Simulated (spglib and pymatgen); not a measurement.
```cif
data_S18Ta6
_chemical_formula_sum 'Ta6 S18'
_space_group_name_H-M_alt 'P21/m'
_space_group_IT_number 11
_space_group_name_Hall '-P 2yb'
_cell_length_a 9.76309
_cell_length_b 3.36249
_cell_length_c 15.08116
_cell_angle_alpha 90.000
_cell_angle_beta 108.513
_cell_angle_gamma 90.000
loop_
_atom_site_label
_atom_site_type_symbol
_atom_site_symmetry_multiplicity
_atom_site_Wyckoff_symbol
_atom_site_fract_x
_atom_site_fract_y
_atom_site_fract_z
_atom_site_occupancy
Ta1 Ta 2 e 0.47750 0.75000 0.11630 1
Ta2 Ta 2 e 0.89010 0.25000 0.20330 1
Ta3 Ta 2 e 0.15580 0.75000 0.45860 1
S1 S 2 e 0.62450 0.25000 0.06420 1
S2 S 2 e 0.27720 0.25000 0.09620 1
S3 S 2 e 0.43500 0.25000 0.22870 1
S4 S 2 e 0.08950 0.25000 0.91130 1
S5 S 2 e 0.08640 0.75000 0.27890 1
S6 S 2 e 0.27280 0.25000 0.75530 1
S7 S 2 e 0.33040 0.25000 0.43140 1
S8 S 2 e 0.04140 0.75000 0.59240 1
S9 S 2 e 0.32090 0.25000 0.56600 1
```

Task: Decompose the zone-centre vibrations into irreducible representations and say which are IR or Raman active.

Result: Point group 2/m, 24 atoms in the primitive cell, 72 modes. Γ = 24Ag + 12Bg + 12Au + 24Bu. Acoustic: Au + 2Bu. IR active: 11Au + 22Bu. Raman active: 24Ag + 12Bg. Silent: none. (Labels as in phonopy's character tables, standard setting.)

Task: State what symmetry allows for the dielectric, piezoelectric and elastic tensors.

Result: 
- Point group = 2/m
- Centre of inversion = yes
- Chiral (Sohncke) group = no
- Spontaneous polarisation = forbidden
- Dielectric tensor = 4 independent; non-zero ε11, ε22, ε33, ε13
- Piezoelectric tensor = all zero
- Elastic tensor = 13 independent; non-zero C11, C12, C13, C15, C22, C23, C25, C33, C35, C44, C46, C55, C66

(Cartesian frame: b along y, a along x; Voigt indices.)

Structure: Materials Project mp-30527, relaxed with DFT. By spglib and pymatgen, symprec 0.01 Å.
